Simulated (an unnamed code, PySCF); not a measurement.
The pair A = AsH3 (SMILES [AsH3]) (first 4 atoms), B = CH2F2 (SMILES FCF); geometry from B3LYP-D3(BJ)/def2-TZVP.
(charge 0, multiplicity 1):
```xyz
9

As    -0.09301    -0.07155     0.77528
H     -0.22253    -0.62405    -0.64038
H      1.27329    -0.71181     0.97512
H      0.51557     1.23421     0.28112
F      0.85536     1.23113     3.74892
C      0.10746     0.34165     4.46441
F      0.76511    -0.85070     4.48627
H     -0.84798     0.20512     3.95704
H      0.01527     0.71055     5.48704
```

Cores are frozen in the correlated methods. Filled d and f shells under p-block atoms count as core. CBS: X⁻³ extrapolation of the correlation energy, Hartree–Fock from the larger set. MP2 and its Hartree–Fock in aug-cc-pVTZ are density fitted.

Run with the unnamed code (Gaussian basis) for Hartree–Fock, density functionals and correlated methods; PySCF for the dispersion terms. Values without a source in brackets are computed.

The monomers are drawn apart, rigid, along the line of their centres of mass. Counterpoise-corrected interaction energies (kcal/mol):

```
level                                                     R = 4.898 Å  R = 6.251 Å
--------------------------------------------------------  -----------  -----------
PBE/def2-TZVPPD                                               -0.3393      -0.0905
PBE-D3(BJ)/def2-TZVPPD                                        -0.5711      -0.1477
wB97M-V/def2-TZVPPD                                           -0.5038      -0.1463
MP2/CBS(aug-cc-pVDZ, aug-cc-pVTZ) + ΔCCSD(T)/aug-cc-pVDZ      -0.5029      -0.1488
```

Question: R is the distance of the centres of mass. Find the local exponent m of E ∝ R⁻ᵐ between the two points.

Answer: 
m = ln(E₁/E₂)/ln(R₂/R₁): PBE/def2-TZVPPD 5.4; PBE-D3(BJ)/def2-TZVPPD 5.5; wB97M-V/def2-TZVPPD 5.1; MP2/CBS(aug-cc-pVDZ, aug-cc-pVTZ) + ΔCCSD(T)/aug-cc-pVDZ 5.0. For scale, two fixed dipoles give m = 3, dipole and quadrupole 4, quadrupoles 5, and dispersion or dipole-induced dipole 6 at long range; at these distances several terms mix, and what is left of overlap and damping shifts m, so it need not match one of them.

The unnamed code is a program for electronic structure.
